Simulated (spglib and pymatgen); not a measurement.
Space group Fm-3m (No. 225); a = b = c = 6.161 Å, α = β = γ = 90.00°

| atom | site | symmetry | x | y | z |
|---|---|---|---|---|---|
| Y | 4a | m-3m | 0.0000 | 0.0000 | 0.0000 |
| Te | 4b | m-3m | 0.5000 | 0.5000 | 0.5000 |

Problem. List the spots of the zero-order Laue zone for the beam along [100].

Solution. one of each Friedel pair, out to 0.97 1/Å (kinematic intensities, thin crystal, no double diffraction; above 0.5 % of the strongest):

```
hkl     g (1/Å)  d (Å)  I (%)
------  -------  -----  -----
020       0.325  3.080    100
002       0.325  3.080    100
022       0.459  2.178     55
0 2 -2    0.459  2.178     55
040       0.649  1.540     27
004       0.649  1.540     27
042       0.726  1.378     21
0 4 -2    0.726  1.378     21
024       0.726  1.378     21
0 2 -4    0.726  1.378     21
044       0.918  1.089     12
0 4 -4    0.918  1.089     12
060       0.974  1.027     10
006       0.974  1.027     10
```

Coordinates from mp-1708 of the Materials Project (computed, not measured). Worked out with spglib and pymatgen to 0.01 Å.
